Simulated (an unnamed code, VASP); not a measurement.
**Cross-check of SrO between VASP and the unnamed code**

Aim: how closely do two programs agree when they are given the same cell, functional and k mesh?

Main program and level: unnamed code; plane waves, with VASP 6.6.1 beside it; relaxation of cell and atoms at r2SCAN with rVV10 and relaxation of cell and atoms at revPBE with D3(BJ).

The database entry behind the starting cell differs from later determinations by our own check (about 0.5 % short), so it need not match the best structure at ambient conditions.

## Step 1: Starting point

It takes space group Fm-3m (No. 225, cubic). Conventional cell: a = 5.133 Å, b = 5.133 Å, c = 5.133 Å, α = 90.00°, β = 90.00°, γ = 90.00°. Sr has 6 O at 2.57 Å nearest. O has 6 Sr at 2.57 Å nearest. Farther neighbours and most contacts between anions are not listed.

Coordinates:

```cif
data_structure
_symmetry_space_group_name_H-M 'Fm-3m'
_symmetry_Int_Tables_number 225
_cell_length_a 5.1326
_cell_length_b 5.1326
_cell_length_c 5.1326
_cell_angle_alpha 90.000
_cell_angle_beta 90.000
_cell_angle_gamma 90.000
_cell_volume 135.21
loop_
_atom_site_label
_atom_site_type_symbol
_atom_site_symmetry_multiplicity
_atom_site_Wyckoff_symbol
_atom_site_fract_x
_atom_site_fract_y
_atom_site_fract_z
_atom_site_occupancy
Sr1 Sr 4 b 0.50000 0.00000 0.00000 1
O1 O 4 a 0.00000 0.00000 0.00000 1
```

## Step 2: unnamed code: relaxation of cell and atoms, r2SCAN with rVV10

The unnamed code runs on its default PAW (the set named soft_2) files.

The relaxed volume is the usual yardstick between codes: its relative difference is about their pressure difference at one cell divided by the bulk modulus.

The input, input.yaml:

```yaml
crystal:
  lattice:
    - [0.0, 2.5663, 2.5663]
    - [2.5663, 0.0, 2.5663]
    - [2.5663, 2.5663, 0.0]
  atoms:
    - { symbol: Sr, position: [0.5, 0.5, 0.5] }
    - { symbol: O, position: [0.0, 0.0, 0.0] }
hamiltonian:
  xc: r2scan
  pseudopotentials: { kind: paw }
  dispersion: rvv10
kpoints:
  mp_grid: { grid: [8, 8, 8] }
scf:
  occupations: { method: fermi_dirac, width: 0.05 }
relax:
  f_tol: 0.01
  max_steps: 60
  cell: { stress_tol: 0.05 }
output:
  forces: true
  stress: true
```

Started as:

```console
> dft run input.yaml --threads 4 --pin off --max-ram 9216MiB --backend cpu --events-out ev --progress --plain --runs-dir out
```

Numbers of over 12 decimals in the logs are rounded to 6 here.

The program printed:

```text
Engine: dft, x86_64-unknown-linux-gnu
Pseudopotentials: kind: paw
Pseudopotential: Sr, paw, valence charge 10, recommended cutoff 500 eV (meta_gga), Sr.paw
Pseudopotential: O, paw, valence charge 6, recommended cutoff 500 eV (meta_gga), O.paw
Functional definition: r2SCAN+rVV10
  parameter k0 = 0.174
  parameter k1 = 0.065
  parameter a1 = 4.9479
  exchange = r2scan_x(k0 = k0, k1 = k1, a1 = a1)
  correlation = r2scan_c + rvv10(11.95, 0.0093)
Crystal: 2 atoms, lattice volume = 33.803 Å³
Basis set: ecut = 500 eV, 869 PW (Γ), exchange–correlation on 120×120×120 points (64 copies of the dense FFT grid, shifted against one another)
Bands: 12, of which v1, the nominal top of the filled ones, is band 8 counted from 1 (7 counted from 0)
Symmetry: 48 space group operations
Space group: Fm-3m (ITA 225), of the structure as read, at distance tolerance 3.2e-5 Å
k-points: 29 of 512
Non-local potential: Sr, projectors of the file, l = 0: 3, l = 1: 2, l = 2: 2
Non-local potential: O, projectors of the file, l = 0: 2, l = 1: 2, l = 2: 1
PAW form: soft (Blöchl's): semilocal exchange-correlation on the pseudo side does not see the compensation charge
rVV10 density: all electrons in the spheres
PAW frozen core: Sr, regenerated for the run's functional (the file was generated under x = pbe(κ = 0.804, μ = 0.219515), c = pbe(β = 0.066725))
PAW frozen core: O, regenerated for the run's functional (the file was generated under x = pbe(κ = 0.804, μ = 0.219515), c = pbe(β = 0.066725))
PAW one-centre angular grid: Sr, 302 points (default); XC on 160 Gauss nodes
PAW one-centre angular grid: O, 302 points (default); XC on 160 Gauss nodes
Initial density: superposition of atomic densities (neutral atoms: chi_scale 0, normalization atom), corrected by the library's trained network
Initial wavefunctions: pseudopotential atomic-orbital guess
Functional: x = r2scan, c = r2scan + rvv10(b = 11.95, C = 0.0093); τ floored in thin density (d = 2e-4 eV/Å³)
SCF iter   1: F=—  HF=-4125.259812 eV  |F-HF|=—  |Δ(HF+E_count)|=         —  Δρ=6.56e-3  dr2=1.93e-2  dr2_τ=5.25e-2  ethr=1.77e-3  ⟨swp⟩=8.2  Hψ=2750  notcnv=0
preconditioner: auto → none  [insulator: Δε(μ)=3.940 eV  Ē_g=17.225 eV  σ=0.050 eV  W_gap=1.00  n_scr=8 (ndim 8)  ℏωp=23.9 eV  f_vac=0.000  D(μ)=0.00/eV (n_scr^D=0)  ε∞_Penn≈2.9]
SCF iter   2: F=—  HF=-4125.345818 eV  |F-HF|=—  |Δ(HF+E_count)|=   8.60e-2  Δρ=6.67e-3  dr2=7.62e-3  dr2_τ=2.06e-3  ethr=1.21e-4  ⟨swp⟩=2.5  Hψ=916  notcnv=0
SCF iter   3: F=—  HF=-4125.344373 eV  |F-HF|=—  |Δ(HF+E_count)|=   1.44e-3  Δρ=2.11e-3  dr2=8.13e-4  dr2_τ=1.03e-4  ethr=4.76e-5  ⟨swp⟩=2.0  Hψ=510  notcnv=0
SCF iter   4: F=—  HF=-4125.344314 eV  |F-HF|=—  |Δ(HF+E_count)|=   5.90e-5  Δρ=5.02e-4  dr2=3.71e-5  dr2_τ=7.95e-6  ethr=5.08e-6  ⟨swp⟩=2.7  Hψ=533  notcnv=0
SCF iter   5: F=—  HF=-4125.344316 eV  |F-HF|=—  |Δ(HF+E_count)|=   1.71e-6  Δρ=9.56e-5  dr2=1.43e-6  dr2_τ=2.82e-7  ethr=2.32e-7  ⟨swp⟩=2.4  Hψ=492  notcnv=0
SCF iter   6: F=—  HF=-4125.344316 eV  |F-HF|=—  |Δ(HF+E_count)|=   2.52e-7  Δρ=2.03e-5  dr2=1.53e-7  dr2_τ=1.55e-8  ethr=8.97e-9  ⟨swp⟩=2.1  Hψ=555  notcnv=0
SCF iter   7: F=-4125.344316 eV  HF=-4125.344316 eV  |F-HF|=1.24e-8  |Δ(HF+E_count)|=   8.96e-9  Δρ=6.51e-6  dr2=1.57e-8  dr2_τ=5.45e-10  ethr=6.25e-10  ⟨swp⟩=4.5  Hψ=1164  notcnv=0
SCF 1 converged in 7 iterations: F = -4125.344316 eV  dr2 = 1.57e-8
  greatest PAW one-centre occupation: 0.988 electrons in one spin orbital (limit 2), on the Sr atom at site 0 (counted from 0), in its partial waves of l = 0
relax step   1: F+E_penalty+E_count = -4125.34431632 eV  Δ(F+E_penalty+E_count) = +0.000e0 eV  max|allowed force component| = 3.944e-31 eV/Å  Δτ_max = 0.0000 Å  P = +0.450 GPa  Ω = 33.803 Å³  (7 SCF iters, dr2 threshold 1.00e-7 eV, accepted)
[...]
relax step   2: F+E_penalty+E_count = -4125.34422849 eV  Δ(F+E_penalty+E_count) = +8.783e-5 eV  max|allowed force component| = 3.944e-31 eV/Å  Δτ_max = 0.0000 Å  P = -0.447 GPa  Ω = 34.118 Å³  energy of the carried Pulay correction = -8.263e-5 eV  (4 SCF iters, dr2 threshold 2.00e-7 eV, rejected (line search))
[...]
relax step   3: F+E_penalty+E_count = -4125.34449335 eV  Δ(F+E_penalty+E_count) = -1.770e-4 eV  max|allowed force component| = 3.944e-31 eV/Å  Δτ_max = 0.0000 Å  P = -0.004 GPa  Ω = 33.960 Å³  energy of the carried Pulay correction = -4.134e-5 eV  (7 SCF iters, accepted)
[...]
relax step   4: F+E_penalty+E_count = -4125.34452640 eV  Δ(F+E_penalty+E_count) = -3.305e-5 eV  max|allowed force component| = 4.109e-31 eV/Å  Δτ_max = 0.0000 Å  P = -0.004 GPa  Ω = 33.960 Å³  stress off target by 4.33e-3 GPa  SCF on the basis re-selected at this cell (its energy is not comparable with the rows above)  (5 SCF iters)
basis re-selected at this cell: Δ(F+E_penalty+E_count) = -3.305e-5 eV, ΔP = -0.001 GPa vs the last step (what re-selecting the basis moved, of the pressure what is left beyond the Pulay correction that the steps carried, after the strain that the cell walked since its last selection, with what the two solves' SCF thresholds leave and, on support functions, any second-order correction that the steps lacked; it is no m [...]
SCF converged after 5 iterations
Free energy (F): -4125.344526 eV
Harris-Foulkes:  -4125.344526 eV  (|F-HF|=9.09e-13)
Internal energy: -4125.344526 eV  (E = F + TS)
E sigma→0 (E₀):  -4125.344526 eV
Fermi energy:    9.498254 eV
--- Per-component energies (eV) ---
  E_band       = -69.454316
  E_kinetic    = 424.302102
  E_local      = -863.567369  (includes V_loc(G=0)·N_el)
  E_nonlocal   = 248.826852
  E_hartree    = 234.425791
  E_xc         = -237.492256
  E_vxc        = -286.377271  (∫ρ·V_xc dr)
  E_paw        = -2875.183758  (= ΣΔE_a)
  E_vpaw       = -77.940008  (= ΣTr[D̂ρ^β])
  E_aug_tail   = 0.000747  (compensation charges beyond the density's cutoff)
  E_vtau       = 16.449088  (kinetic-family band-sum trace: ∫τ·v_τ [+ j·A + Jᵃ·Aᵃ] dr)
  E_ewald      = -1056.478659
  E_core_change = -0.177977  (= ΣΔE_core)
  E_smearing   = -0.000000  (= −TS)
  E_closure    = -0.000000  (closes the sum)
  Σ components = -4125.344526   (vs F -4125.344526, Δ=0.00e0)
--- Forces (eV/Å), atoms counted from 1 ---
  atom   1  Sr    -0.00000000    -0.00000000     0.00000000
  atom   2  O     -0.00000000     0.00000000     0.00000000
  max |Σ_I F_I| component: 1.61e-30 eV/Å
--- Stress (GPa, compression-positive) ---
       -0.004332      -0.000000      -0.000000
       -0.000000      -0.004332      -0.000000
       -0.000000      -0.000000      -0.004332
  P = ⅓ Tr σ = -0.0043 GPa (-0.043 kbar)
--- Relaxed structure (3 steps of the walk, 2 accepted, 1 SCFs on fresh bases) ---
  F+E_penalty+E_count = -4125.34452640 eV   max|allowed force component| = 4.109e-31 eV/Å   (the final SCF, on the basis selected at the relaxed cell)
  cell:  # Å, volume = 33.9603 Å³
    - [0, 2.570280, 2.570280]
    - [2.570280, 0, 2.570280]
    - [2.570280, 2.570280, 0]
  atoms:
    - { symbol: Sr, position: [0.5, 0.5, 0.5] }
    - { symbol: O, position: [0, 0, 0] }
```

Wall time 4.9 s (4 threads of Intel Xeon Platinum 8488C (Sapphire Rapids), shared host); peak memory 0.49 GiB; 14 s of CPU time.

(Continued in part 2 of 3.)

[Lines on the potential files, build, host, timing and source positions are cut from VASP's logs without a mark.]

[Logs are printed without paths, hosts, clocks, repeated set-up lines and the standing remarks that a program may print on its own settings, such as how far it seeks lower states.]

[Hosts, paths, dates, database ids (printed as entryN), source tags and the programs' standing remarks are cut or masked in the printed files.]
